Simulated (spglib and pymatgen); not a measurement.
**Ce₂Si₅Rh₃ structure problem**

The cell below is in an arbitrary setting: basis, origin, orientation and order of atoms are not standard.

```yaml
crystal:
  lattice:
    - [-5.55120, -5.58748, 2.29768]
    - [-5.01463, 2.57064, 1.61043]
    - [-0.06814, -8.80993, -7.47796]
  atoms:
    - { symbol: Ce, position: [0.29923, 0.93985, 0.61075] }
    - { symbol: Ce, position: [0.82811, 0.91097, 0.34631] }
    - { symbol: Ce, position: [0.82811, 0.94755, 0.88289] }
    - { symbol: Ce, position: [0.29923, 0.97643, 0.14733] }
    - { symbol: Rh, position: [0.84019, 0.55541, 0.99679] }
    - { symbol: Rh, position: [0.56367, 0.19370, 0.74682] }
    - { symbol: Rh, position: [0.84019, 0.27895, 0.22033] }
    - { symbol: Rh, position: [0.28715, 0.60845, 0.27331] }
    - { symbol: Rh, position: [0.28715, 0.33199, 0.49685] }
    - { symbol: Rh, position: [0.56367, 0.69370, 0.74682] }
    - { symbol: Si, position: [0.56367, 0.19370, 0.24682] }
    - { symbol: Si, position: [0.11361, 0.14376, 0.97185] }
    - { symbol: Si, position: [0.01373, 0.24364, 0.52179] }
    - { symbol: Si, position: [0.77809, 0.57670, 0.48703] }
    - { symbol: Si, position: [0.34925, 0.50554, 0.70145] }
    - { symbol: Si, position: [0.34925, 0.31070, 0.00661] }
    - { symbol: Si, position: [0.01373, 0.74364, 0.52179] }
    - { symbol: Si, position: [0.11361, 0.64376, 0.97185] }
    - { symbol: Si, position: [0.56367, 0.69370, 0.24682] }
    - { symbol: Si, position: [0.77809, 0.38186, 0.79219] }
```

**Question.** What is the symmetry of this crystal? Give space group, standard cell and sites.

**Answer.** Orthorhombic, point group mmm, Pearson symbol oI40; the primitive cell holds 20 atoms. Sites, in one of the equivalent choices of origin:

Space group Ibam (No. 72); a = 9.9595 Å, b = 11.6499 Å, c = 5.8607 Å, α = β = γ = 90.00°

| atom | site | symmetry | x | y | z |
|---|---|---|---|---|---|
| Ce | 8j | ..m | 0.2683 | 0.1322 | 0.0000 |
| Si | 4b | 222 | 0.0000 | 0.5000 | 0.2500 |
| Si | 8g | .2. | 0.0000 | 0.2250 | 0.2500 |
| Si | 8j | ..m | 0.3474 | 0.3928 | 0.0000 |
| Rh | 4a | 222 | 0.0000 | 0.0000 | 0.2500 |
| Rh | 8j | ..m | 0.1118 | 0.3617 | 0.0000 |

Structure: Materials Project mp-1188214, relaxed with DFT. Worked out with spglib and pymatgen to 0.01 Å.
